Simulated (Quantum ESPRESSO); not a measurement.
Field gradients of Na3TlF6 from a PBE PAW density (pw.x of a modified build of Quantum ESPRESSO, JTH datasets) with the all-electron reconstruction of Petrilli and co-workers. The input of pw.x:

```
&CONTROL
  calculation = 'scf'
  prefix = 'x'
  pseudo_dir = './pseudo'
  outdir = './out'
  tprnfor = .true.
/
&SYSTEM
  ibrav = 0
  nat = 10
  ntyp = 3
  ecutwfc = 60
  ecutrho = 240
  occupations = 'fixed'
  nbnd = 45
/
&ELECTRONS
  conv_thr = 1e-11
/
ATOMIC_SPECIES
Na 22.990 Na.GGA_PBE-JTH.UPF
Tl 204.380 Tl.GGA_PBE-JTH.UPF
F 18.998 F.GGA_PBE-JTH.UPF
CELL_PARAMETERS angstrom
    0.000000000000     4.376105000000     4.376105000000
    4.376105000000     0.000000000000     4.376105000000
    4.376105000000     4.376105000000     0.000000000000
ATOMIC_POSITIONS crystal
Na     0.250000000000     0.250000000000     0.250000000000
Na     0.750000000000     0.750000000000     0.750000000000
Na     0.500000000000     0.500000000000     0.500000000000
Tl     0.000000000000     0.000000000000     0.000000000000
F      0.248110000000     0.248110000000     0.751890000000
F      0.751890000000     0.751890000000     0.248110000000
F      0.751890000000     0.248110000000     0.248110000000
F      0.248110000000     0.751890000000     0.751890000000
F      0.248110000000     0.751890000000     0.248110000000
F      0.751890000000     0.248110000000     0.751890000000
K_POINTS automatic
5 5 5 0 0 0
```
Geometry: a computed entry of the Materials Project; it was not checked against measured cells. It is Na3TlF6 in Fm-3m; whether this form has been observed was not checked. Stability against distortions was not tested.

Vzz is the sum of three terms, each taken along its main axis: the smooth valence density, the ions (nucleus and frozen core) with the augmentation charges of all other spheres, and the all-electron minus smooth density in the atom's own sphere. The split hangs on the datasets.  Cores are frozen. Against all-electron runs on small test molecules, this scheme's |Vzz| missed by −6 to +4 % (−29 % in KF) on F.

| site | smooth valence density | ions and other spheres | own sphere | Vzz (a.u.) |
|---|---|---|---|---|
| F (atoms 5, 6, 7, 8, 9, 10) | -0.140 | 0.301 | ___ | ___ |

Task: Complete the blanks.

Result: 
- F (atoms 5, 6, 7, 8, 9, 10), own sphere: 0.731
- F (atoms 5, 6, 7, 8, 9, 10), Vzz (a.u.): 0.892
